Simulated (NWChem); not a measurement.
```
          SMILES           formula  geometry optimised at
-  -------------  ----------------  ---------------------
A   [SiH3][Si]Cl  Si2H3Cl, singlet          PBE0/def2-SVP
B   C(F)(F)(Br)F             CBrF3          PBE0/def2-SVP
C       S[SiH2]S            SiH4S2          PBE0/def2-SVP
D  F[Si](F)(F)Br            SiBrF3          PBE0/def2-SVP
```

**Question.** Rank by solvation free energy in water, lowest first, as NWChem gives it at PBE0/def2-SVP with SMD on gas-phase geometries. Flexible species stand in one conformer each, which need not be the lowest.

**Answer.** C (-1.3 kcal/mol), A (0.2 kcal/mol), D (0.9 kcal/mol), B (2.1 kcal/mol)
